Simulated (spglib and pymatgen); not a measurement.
## MnIr structure problem

MnIr: tetragonal, a = 2.6629 Å, b = 2.6629 Å, c = 3.6644 Å, α = 90.00°, β = 90.00°, γ = 90.00°.

**Question.** Compute d for (-1 2 1) and (210) and their interplanar angle.

**Answer.** d(-1 2 1) = 1.133 Å, d(210) = 1.191 Å, angle between normals 90.0°; both lie in the zone [-1 2 -5].

**Question.** Compute d for (-1 2 2) and (1 3 -2) and their interplanar angle.

**Answer.** d(-1 2 2) = 0.999 Å, d(1 3 -2) = 0.765 Å, angle between normals 71.9°; both lie in the zone [-2 0 -1].

**Question.** Give the spacings of the planes (1 3 -2) and (1 2 -2) and the angle between them.

**Answer.** d(1 3 -2) = 0.765 Å, d(1 2 -2) = 0.999 Å, angle between normals 11.0°; both lie in the zone [-2 0 -1].

The structure is the DFT-relaxed one (GGA, GGA+U or r2SCAN) of Materials Project entry mp-2728. By spglib and pymatgen, symprec 0.01 Å.
